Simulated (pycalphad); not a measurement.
An equivalent pycalphad script:

```python
from pycalphad import Database, equilibrium, calculate, variables as v
import numpy as np
db = Database('COST507.tdb')
comps = ['TI', 'TA', 'VA']
phases = ['BCC_A2', 'HCP_A3', 'LIQUID']
eq = equilibrium(db, comps, phases, {v.X('TA'): 0.3142, v.T: np.arange(3500, 499, -50), v.P: 101325, v.N: 1}, output=['HM', 'SM'])
```

CALPHAD calculation (pycalphad, COST 507 light-alloy database (1999)), 1 atm. The database dates from 1999; later assessments differ in places, in temperatures and in the compounds included. Phase fractions are per mole of atoms. Kinetics are ignored, which matters at the lower temperatures.

Results at three of the temperatures:

```
T = 3400.00 K, P = 101325 Pa, N = 1 mol of atoms
G = -301270 J/mol, H = 137782 J/mol, S = 129.13 J/(mol K)  (SER reference)
chemical potentials (J/mol): Ti -293330, Ta -318600
phase             fraction      x(Ti)      x(Ta)
LIQUID              1.0000     0.6858     0.3142
```

```
T = 2150.00 K, P = 101325 Pa, N = 1 mol of atoms
G = -152372 J/mol, H = 63310 J/mol, S = 100.32 J/(mol K)  (SER reference)
chemical potentials (J/mol): Ti -144793, Ta -168915
phase             fraction      x(Ti)      x(Ta)
BCC_A2              1.0000     0.6858     0.3142
```

```
T = 750.00 K, P = 101325 Pa, N = 1 mol of atoms
G = -32488 J/mol, H = 14100 J/mol, S = 62.12 J/(mol K)  (SER reference)
chemical potentials (J/mol): Ti -29670, Ta -38640
phase             fraction      x(Ti)      x(Ta)
HCP_A3              0.6032     0.9759     0.0241
BCC_A2              0.3968     0.2448     0.7552
```

Changes of the phase set, refined by bisection:

```tsv
T (°C)	phases above	phases below
2026.5	liquid	bcc + liquid
1901.7	bcc + liquid	bcc
641.1	bcc	bcc + hcp
```

BCC_A2 is bcc; HCP_A3 is hcp.
